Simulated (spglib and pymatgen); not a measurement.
# Mn7CdO12: a form to analyse

Space group R-3, hexagonal axes (No. 148); a = b = 10.6695 Å, c = 6.4635 Å, α = β = 90.00°, γ = 120.00°

```json
[
 {"atom": "Mn", "site": "9e", "symmetry": "-1", "x": "0.0000", "y": "0.5000", "z": "0.0000"},
 {"atom": "Mn", "site": "9d", "symmetry": "-1", "x": "0.5000", "y": "0.5000", "z": "0.5000"},
 {"atom": "Mn", "site": "3b", "symmetry": "-3.", "x": "0.0000", "y": "0.0000", "z": "0.5000"},
 {"atom": "Cd", "site": "3a", "symmetry": "-3.", "x": "0.0000", "y": "0.0000", "z": "0.0000"},
 {"atom": "O", "site": "18f", "symmetry": "1", "x": "0.0504", "y": "0.2767", "z": "0.0816"},
 {"atom": "O", "site": "18f", "symmetry": "1", "x": "0.1532", "y": "0.1441", "z": "0.3215"}
]
```

Q: List the spots of the zero-order Laue zone for the beam along [011].

A: one of each Friedel pair, out to 0.76 1/Å (kinematic intensities, thin crystal, no double diffraction; above 0.5 % of the strongest):

```json
[
 {"hkl": "0 2 -2", "g (1/Å)": "0.378", "d (Å)": "2.648", "I (%)": "100"},
 {"hkl": "3 1 -1", "g (1/Å)": "0.420", "d (Å)": "2.382", "I (%)": "2.4"},
 {"hkl": "3 -2 2", "g (1/Å)": "0.422", "d (Å)": "2.372", "I (%)": "14"},
 {"hkl": "0 3 -3", "g (1/Å)": "0.566", "d (Å)": "1.765", "I (%)": "0.7"},
 {"hkl": "6 -1 1", "g (1/Å)": "0.622", "d (Å)": "1.607", "I (%)": "0.7"},
 {"hkl": "600", "g (1/Å)": "0.649", "d (Å)": "1.540", "I (%)": "66"},
 {"hkl": "6 -2 2", "g (1/Å)": "0.651", "d (Å)": "1.536", "I (%)": "76"},
 {"hkl": "0 4 -4", "g (1/Å)": "0.755", "d (Å)": "1.324", "I (%)": "39"}
]
```

Coordinates from mp-1105404 of the Materials Project (computed, not measured). Worked out with spglib and pymatgen to 0.01 Å.
